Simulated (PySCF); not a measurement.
Gas-phase reaction: 3 SnO₂ + 4 ICl = SnI₄ + 4 ClO + Sn₂O₂

Computed with PySCF and rigid-rotor harmonic-oscillator thermochemistry at 1 bar. † marks an energy on the PBE0/def2-TZVP geometry and frequencies. Open shells (unrestricted): ClO (multiplicity 2); the rest are closed-shell singlets. Spin-orbit splitting is ignored; it lowers the true energy and changes the entropy of ClO. I, Sn: scalar-relativistic def2 core potential, no spin-orbit coupling. SnO₂, Sn₂O₂: computed as isolated molecules; such fragments, hydroxides, amides, oligomers or adducts are transient or little studied in the gas.

ωB97X-V/def2-TZVP† gives ΔH°(298 K) = -255 kJ.

Task: What do PBE/def2-TZVP†, r2SCAN/def2-TZVP†, ωB97M-V/def2-TZVP† give?

Result: PBE/def2-TZVP†: -108 kJ; r2SCAN/def2-TZVP†: -209 kJ; ωB97M-V/def2-TZVP†: -249 kJ. For scale, ΔH°(298 K) is -255 kJ at this level, -249 kJ at ωB97M-V/def2-TZVP†, and runs from -354 to 157 kJ over the 13 levels computed.
